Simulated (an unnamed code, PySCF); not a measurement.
This unnamed-code input computes a CCSD(T)/cc-pVDZ energy:

Input for the unnamed code:
```yaml
crystal:
  periodic: [false, false, false]
  atoms:
    - {symbol: N, position_ang: [0.00000000, 0.00000000, 0.00000000]}
    - {symbol: O, position_ang: [0.00000000, 0.00000000, 1.11537460]}
    - {symbol: O, position_ang: [-0.00000000, -0.00000000, -1.11537460]}
basis:
  gaussian:
    orbitals: cc-pVDZ
total_charge: 1
magnetization: {spin_polarized: false}
correlation: {method: ccsd_t, electrons: outside_noble_gas}
```

### Question
Write an input for the same energy in PySCF and say what it gives.

### Answer

```python
from pyscf import gto, scf, mp, cc as ccmod

mol = gto.M(
    atom='''
    N     0.00000000    0.00000000    0.00000000
    O     0.00000000    0.00000000    1.11537460
    O    -0.00000000   -0.00000000   -1.11537460
    ''',
    basis='cc-pvdz',
    charge=1,
    spin=0,
    verbose=4,
)

mf = scf.RHF(mol)
mf.conv_tol = 1e-10
mf.max_cycle = 100
mf.kernel()
mp2 = mp.MP2(mf, frozen=3).run()
cc = ccmod.CCSD(mf, frozen=3)
cc.max_cycle = 100
cc.kernel()
et = cc.ccsd_t()
print(f'E(CCSD(T)) = {cc.e_tot + et:.9f}')
```
It gives -204.27200 Eh, and the unnamed code -204.27200 Eh, a difference of 0.00 mEh.

It need not be the lowest isomer of its formula.
